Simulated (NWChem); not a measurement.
Isomers of C2H4BNO2, each optimised at PBE0/def2-SVP with NWChem, gas phase unless a solvent is named. Flexible species stand in one conformer each, which need not be the lowest. 

A: C1OC=NB1O
B: NB1OC=CO1
C: CB(O)N=C=O

### Question
Rank them by orbital gap (eV), PBE0/def2-SVP, lowest first.

### Answer
A (7.01), B (7.28), C (8.13)
